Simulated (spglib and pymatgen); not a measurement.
# ZnBr2: a form to analyse

```
ZnBr2
1.0
    1.90429     1.09945     7.35205
   -1.90429     1.09945     7.35205
    0.00000    -2.19889     7.35205
Zn Br
1 2
Direct
  0.00000   0.00000   0.00000
  0.26632   0.26632   0.26632
  0.73368   0.73368   0.73368
```

Q: Give the reciprocal lattice vectors (with 2π) and the volume of the Brillouin zone.

A: rows in 1/Å:
```
 1.6497   0.9525   0.2849
-1.6497   0.9525   0.2849
 0.0000  -1.9050   0.2849
```

Zone volume 2.686 Å⁻³.

Q: Reduce the Γ-centred 14×14×14 Monkhorst–Pack mesh by symmetry and time reversal: how many points are left?

A: 288 of 2744.

The structure is the DFT-relaxed one (GGA, GGA+U or r2SCAN) of Materials Project entry mp-569960. Analysis: spglib and pymatgen, 0.01 Å.
